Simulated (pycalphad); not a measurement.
CALPHAD calculation (pycalphad, COST 507 light-alloy database (1999)), 1 atm. The database dates from 1999; later assessments differ in places, in temperatures and in the compounds included. Phase fractions are per mole of atoms.

**Question.** Give the equilibrium state of Zn-45.29Cu (wt.%) at 790 K.

**Answer.** 
```
T = 790.00 K, P = 101325 Pa, N = 1 mol of atoms
G = -50145 J/mol, H = 3158 J/mol, S = 67.47 J/(mol K)  (SER reference)
chemical potentials (J/mol): Zn -55046, Cu -44393
phase             fraction      x(Zn)      x(Cu)
CUZN_GAMMA          0.6533     0.5625     0.4375
BCC_A2              0.3467     0.4976     0.5024
```

**Question.** Give the equilibrium state of Zn-45.29Cu (wt.%) at 650 K.

**Answer.** 
```
T = 650.00 K, P = 101325 Pa, N = 1 mol of atoms
G = -41114 J/mol, H = -1289 J/mol, S = 61.27 J/(mol K)  (SER reference)
chemical potentials (J/mol): Zn -46136, Cu -35219
phase             fraction      x(Zn)      x(Cu)
CUZN_GAMMA          0.6758     0.5647     0.4353
BCC_B2              0.3242     0.4884     0.5116
```

Database names, with the compositions (at.%) that they take in these runs: CUZN_GAMMA: Zn 56-61 Cu 39-44. BCC_A2 is bcc; BCC_B2 is ordered bcc (B2).
